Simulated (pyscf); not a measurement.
PySCF, gas phase, ωB97X-D3(BJ)/def2-SVP geometries.

What is the homolytic dissociation enthalpy (298 K, ωB97M-D3(BJ)/def2-TZVP) of the N–Si bond of H₃C–N(CH₃)–SiH(NH₂)–NH₂ (SMILES CN(C)[SiH](N)N), to H₃C–N•–CH₃ + H₂N–SiH•–NH₂?

N–Si to H₃C–N•–CH₃ + H₂N–SiH•–NH₂: 413.6 kJ/mol. The 7 functionals that were run give +368.1 (PBE) to +415.3 kJ/mol (M06-2X). H₃C–N•–CH₃ lies 42.8 kJ/mol over its isomer H₃C–CH•–NH₂, and others may lie lower still (electronic energy, ωB97M-D3(BJ)). Other isomers of H₂N–SiH•–NH₂ were not searched in full and may lie lower.
